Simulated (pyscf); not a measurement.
Optimised with ωB97X-D3(BJ)/def2-SVP in PySCF.

Task: For the elementary gas-phase step H₃Si–Br + HS–GeH₃ -> H₃Si–S–GeH₃ + hydrogen bromide (HBr) (singlet surface; Br–Si, H–S broken, S–Si, Br–H formed), what barrier and reaction energy does ωB97M-D3(BJ)/def2-TZVP give, measured from the separated reactants?…

Result: ΔE‡ = 1.19 eV, ΔE = +0.30 eV. Zero-point energy shifts the barrier by +0.04 eV. It is a four-centre exchange, with an imaginary mode of 198i cm⁻¹. On the reactant side the descent ends in a complex (not fully relaxed), 0.20 eV under the separated species and 1.23 eV under the saddle at ωB97X-D3(BJ)/def2-TZVP. On the product side the descent ends in a complex, 0.21 eV under the separated species and 0.96 eV under the saddle at ωB97X-D3(BJ)/def2-TZVP. At ωB97X-D3(BJ)/def2-TZVP the barrier from the zero used here is 1.03 eV. One saddle was located; it need not be the lowest between these sides. Elements up to Kr have no core potential and no relativistic terms here.
